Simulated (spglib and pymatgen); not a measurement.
SrAl2: orthorhombic, a = 4.8080 Å, b = 7.9219 Å, c = 7.9053 Å, α = 90.00°, β = 90.00°, γ = 90.00°.

Give the spacings of the planes (-1 3 0) and (-1 1 3) and the angle between them.

d(-1 3 0) = 2.315 Å, d(-1 1 3) = 2.218 Å, angle between normals 62.1°; both lie in the zone [932].

Give the spacings of the planes (2 -1 -1) and (321) and the angle between them.

d(2 -1 -1) = 2.209 Å, d(321) = 1.460 Å, angle between normals 46.9°; both lie in the zone [1 -5 7].

Give the spacings of the planes (-2 3 3) and (1 3 -2) and the angle between them.

d(-2 3 3) = 1.474 Å, d(1 3 -2) = 1.997 Å, angle between normals 96.6°; both lie in the zone [-15 -1 -9].

Structure: Materials Project mp-22318, relaxed with DFT. Worked out with spglib and pymatgen to 0.01 Å.
